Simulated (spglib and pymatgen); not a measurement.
TiNi: a form to analyse

```yaml
crystal:
  lattice:
    - [7.21892, 0.00000, 0.00000]
    - [-3.60946, 6.25177, 0.00000]
    - [0.00000, 0.00000, 5.31251]
  atoms:
    - { symbol: Ti, position: [0.00000, 0.00000, 0.00000] }
    - { symbol: Ti, position: [0.33333, 0.66667, 0.05128] }
    - { symbol: Ti, position: [0.66667, 0.33333, 0.94872] }
    - { symbol: Ti, position: [0.33175, 0.98482, 0.34896] }
    - { symbol: Ti, position: [0.66825, 0.01518, 0.65104] }
    - { symbol: Ti, position: [0.01518, 0.34693, 0.34896] }
    - { symbol: Ti, position: [0.98482, 0.65307, 0.65104] }
    - { symbol: Ti, position: [0.65307, 0.66825, 0.34896] }
    - { symbol: Ti, position: [0.34693, 0.33175, 0.65104] }
    - { symbol: Ni, position: [0.00000, 0.00000, 0.50000] }
    - { symbol: Ni, position: [0.33333, 0.66667, 0.59934] }
    - { symbol: Ni, position: [0.66667, 0.33333, 0.40066] }
    - { symbol: Ni, position: [0.30962, 0.97032, 0.86286] }
    - { symbol: Ni, position: [0.69038, 0.02968, 0.13714] }
    - { symbol: Ni, position: [0.02968, 0.33930, 0.86286] }
    - { symbol: Ni, position: [0.97032, 0.66070, 0.13714] }
    - { symbol: Ni, position: [0.66070, 0.69038, 0.86286] }
    - { symbol: Ni, position: [0.33930, 0.30962, 0.13714] }
```

**Question.** Write the same structure as an XYZ file.

**Answer.** 
```xyz
18
Lattice="7.2189 0.0000 0.0000 -3.6095 6.2518 0.0000 0.0000 0.0000 5.3125" Properties=species:S:1:pos:R:3 pbc="T T T"
Ti     0.0000     0.0000     0.0000
Ti     0.0000     4.1678     0.2724
Ti     3.6095     2.0839     5.0401
Ti    -1.1598     6.1569     1.8539
Ti     4.7693     0.0949     3.4587
Ti    -1.1426     2.1689     1.8539
Ti     4.7521     4.0828     3.4587
Ti     2.3024     4.1777     1.8539
Ti     1.3070     2.0740     3.4587
Ni     0.0000     0.0000     2.6563
Ni     0.0000     4.1678     3.1840
Ni     3.6095     2.0839     2.1285
Ni    -1.2672     6.0662     4.5840
Ni     4.8767     0.1856     0.7286
Ni    -1.0104     2.1212     4.5840
Ni     4.6199     4.1305     0.7286
Ni     2.2776     4.3161     4.5840
Ni     1.3318     1.9357     0.7286
```

Coordinates from mp-2716 of the Materials Project (computed, not measured). By spglib and pymatgen, symprec 0.01 Å.
